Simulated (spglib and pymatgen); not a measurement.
## La₅P₁₂Ru₁₉ in P-62m

Space group P-62m (No. 189); a = b = 12.6924 Å, c = 4.0349 Å, α = β = 90.00°, γ = 120.00°

```
atom  site  symmetry       x       y       z
----  ----  --------  ------  ------  ------
La      3g       m2m  0.1836  0.1836  0.5000
La      2c      -6..  0.3333  0.6667  0.0000
P       3f       m2m  0.0000  0.1885  0.0000
P       6k       m..  0.1691  0.4749  0.5000
P       3f       m2m  0.0000  0.6241  0.0000
Ru      3f       m2m  0.0000  0.4451  0.0000
Ru      3g       m2m  0.7147  0.7147  0.5000
Ru      6j       m..  0.1842  0.3783  0.0000
Ru      6k       m..  0.1246  0.6339  0.5000
Ru      1a      -62m  0.0000  0.0000  0.0000
```

Question: Decompose the zone-centre vibrations into irreducible representations and say which are IR or Raman active.

Answer: Point group -6m2, 36 atoms in the primitive cell, 108 modes. Γ = 11A1' + 11A2' + 25E' + 4A1'' + 10A2'' + 11E''. Acoustic: E' + A2''. IR active: 24E' + 9A2''. Raman active: 11A1' + 24E' + 11E''. Silent: 11A2' + 4A1''. (Labels as in phonopy's character tables, standard setting.)

Question: State what symmetry allows for the dielectric, piezoelectric and elastic tensors.

Answer: Point group: -6m2
Centre of inversion: no
Chiral (Sohncke) group: no
Spontaneous polarisation: forbidden
Dielectric tensor: 2 independent; non-zero ε11, ε22, ε33
Piezoelectric tensor: 1 independent; non-zero d11, d12, d26
Elastic tensor: 5 independent; non-zero C11, C12, C13, C22, C23, C33, C44, C55, C66

(Cartesian frame: a along x, b in the xy plane; Voigt indices.)

Structure: Materials Project mp-1199456, relaxed with DFT. By spglib and pymatgen, symprec 0.01 Å.
